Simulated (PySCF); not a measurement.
```xyz
8

N      1.0927    -0.2772    -0.2708
C     -0.2403    -0.1088     0.1156
O     -1.0682    -1.2027     0.2424
C     -0.7089     1.0817     0.4341
O     -1.0743     2.1513     0.7108
H      1.7814    -0.3014     0.4669
H      1.4017     0.2529    -1.0690
H     -1.1841    -1.5958    -0.6300
```

Charge 0, multiplicity 1.

Question: Give the Mulliken and meta-Löwdin atomic charges from PySCF 2.14.0 with PBE0-D4/def2-TZVP.

Answer: 
```
atom  Mulliken (e)  meta-Löwdin (e)
----  ------------  ---------------
N1           -0.50            -0.48
C2            0.10             0.07
O3           -0.41            -0.50
C4            0.17             0.36
O5           -0.17            -0.29
H6            0.25             0.24
H7            0.25             0.24
H8            0.32             0.35
```
